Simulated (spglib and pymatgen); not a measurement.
```yaml
crystal:
  lattice:
    - [3.50383, 0.00000, 0.00000]
    - [0.00000, 6.66619, 0.00000]
    - [0.00000, 0.00000, 5.80346]
  atoms:
    - { symbol: Mn, position: [0.50000, 0.42082, 0.52793] }
    - { symbol: Mn, position: [0.50000, 0.57918, 0.02793] }
    - { symbol: Mn, position: [0.00000, 0.07952, 0.47102] }
    - { symbol: Mn, position: [0.00000, 0.92048, 0.97102] }
    - { symbol: Fe, position: [0.00000, 0.68798, 0.35466] }
    - { symbol: Fe, position: [0.00000, 0.31202, 0.85466] }
    - { symbol: Co, position: [0.50000, 0.81622, 0.64759] }
    - { symbol: Co, position: [0.50000, 0.18378, 0.14759] }
    - { symbol: P, position: [0.50000, 0.87274, 0.26734] }
    - { symbol: P, position: [0.50000, 0.12726, 0.76734] }
    - { symbol: P, position: [0.00000, 0.62346, 0.73145] }
    - { symbol: P, position: [0.00000, 0.37654, 0.23145] }
```

Task: Find the space group, the conventional cell and the occupied Wyckoff positions.

Result: Orthorhombic, point group mm2, Pearson symbol oP12; the primitive cell holds 12 atoms. Sites, in one of the equivalent choices of origin:

Space group Pmc2₁ (No. 26); a = 3.5038 Å, b = 6.6662 Å, c = 5.8035 Å, α = β = γ = 90.00°

| atom | site | symmetry | x | y | z |
|---|---|---|---|---|---|
| Mn | 2b | m.. | 0.5000 | 0.5792 | 0.0279 |
| Mn | 2a | m.. | 0.0000 | 0.0795 | 0.4710 |
| Fe | 2a | m.. | 0.0000 | 0.6880 | 0.3547 |
| Co | 2b | m.. | 0.5000 | 0.1838 | 0.1476 |
| P | 2b | m.. | 0.5000 | 0.1273 | 0.7673 |
| P | 2a | m.. | 0.0000 | 0.3765 | 0.2315 |

Coordinates from mp-1221920 of the Materials Project (computed, not measured). Analysis: spglib and pymatgen, 0.01 Å.
